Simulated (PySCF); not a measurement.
Gas-phase reaction: 2 SnCl3 → SnCl2 + SnCl4

Method: PySCF energies plus ideal-gas RRHO corrections (1 bar). † marks an energy on the PBE0/def2-TZVP geometry and frequencies; other levels use their own. Open shells (unrestricted): SnCl3 (multiplicity 2); the rest are closed-shell singlets. B3LYP is the form with VWN-RPA correlation. Sn: scalar-relativistic def2 core potential, no spin-orbit coupling. SnCl3: computed as isolated molecules; such fragments, hydroxides, amides, oligomers or adducts are transient or little studied in the gas. The harmonic model lacks anharmonicity and excited electronic states, which grow with temperature; levels with a mode under 35 cm⁻¹ are left out. Soft modes under 120 cm⁻¹ make the harmonic entropy rough for SnCl3, SnCl2, SnCl4.

```tsv
level	ΔE electronic, kJ	ΔH°(298 K), kJ	ΔS°(298 K), J/K	ΔG°(1400 K), kJ
B3LYP/def2-TZVP†	-151	-151	-29	-110
BLYP/def2-TZVP†	-141	-140	-29	-99
M06-2X/def2-TZVP†	-138	-138	-29	-97
PBE/def2-TZVP†	-143	-142	-29	-101
PBE0/def2-SVP†	-148	-147	-29	-106
PBE0/def2-TZVP	-151	-151	-29	-110
r2SCAN/def2-TZVP†	-141	-140	-29	-99
LDA/def2-TZVP†	-154	-154	-29	-113
ωB97M-V/def2-TZVP†	-167	-166	-29	-125
```
ΔH° is lowest at ωB97M-V/def2-TZVP† and highest at M06-2X/def2-TZVP†. No reference value is set beside these.
